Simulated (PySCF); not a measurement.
Gas-phase reaction: SnBr₄ + 4 Cl = SnCl₄ + 2 Br₂

Method: PySCF energies (xtb for GFN2) plus ideal-gas RRHO corrections (1 bar). † marks an energy on the PBE0/def2-TZVP geometry and frequencies; other levels use their own. CCSD(T) freezes the core. Open shells (unrestricted): Cl (multiplicity 2, electronic degeneracy 6); the rest are closed-shell singlets. GFN2 has no spin-polarisation term. Spin-orbit splitting is ignored; it lowers the true energy and changes the entropy of Cl. B3LYP is the form with VWN-RPA correlation. Sn: scalar-relativistic def2 core potential, no spin-orbit coupling. Br: all electrons, no relativistic terms. CCSD(T) isn't extrapolated to the basis-set limit. The harmonic model lacks anharmonicity and excited electronic states, which grow with temperature; levels with a mode under 35 cm⁻¹ are left out. Soft modes under 120 cm⁻¹ make the harmonic entropy rough for SnBr₄, SnCl₄.

ΔH° and ΔS° at 298 K: B3LYP/def2-TZVP† -566 kJ, -229 J/K; BLYP/def2-TZVP† -586 kJ, -229 J/K; CCSD(T)/def2-SVP† -461 kJ, -229 J/K; GFN2-xTB -648 kJ, -232 J/K; M06-2X/def2-TZVP† -598 kJ, -229 J/K.

Q: With the heat capacities included, give log10 K (1 bar) at 1200, 1400, 1600, 1800, 2500 K from B3LYP/def2-TZVP†, BLYP/def2-TZVP†, CCSD(T)/def2-SVP†, GFN2-xTB, M06-2X/def2-TZVP†.

A: 
```json
[
 {"T (K)": "1200", "B3LYP/def2-TZVP†": "12.2", "BLYP/def2-TZVP†": "13.1", "CCSD(T)/def2-SVP†": "7.7", "GFN2-xTB": "15.7", "M06-2X/def2-TZVP†": "13.6"},
 {"T (K)": "1400", "B3LYP/def2-TZVP†": "8.7", "BLYP/def2-TZVP†": "9.4", "CCSD(T)/def2-SVP†": "4.8", "GFN2-xTB": "11.7", "M06-2X/def2-TZVP†": "9.9"},
 {"T (K)": "1600", "B3LYP/def2-TZVP†": "6.0", "BLYP/def2-TZVP†": "6.6", "CCSD(T)/def2-SVP†": "2.5", "GFN2-xTB": "8.6", "M06-2X/def2-TZVP†": "7.0"},
 {"T (K)": "1800", "B3LYP/def2-TZVP†": "3.9", "BLYP/def2-TZVP†": "4.4", "CCSD(T)/def2-SVP†": "0.8", "GFN2-xTB": "6.2", "M06-2X/def2-TZVP†": "4.8"},
 {"T (K)": "2500", "B3LYP/def2-TZVP†": "-0.9", "BLYP/def2-TZVP†": "-0.5", "CCSD(T)/def2-SVP†": "-3.1", "GFN2-xTB": "0.8", "M06-2X/def2-TZVP†": "-0.2"}
]
```
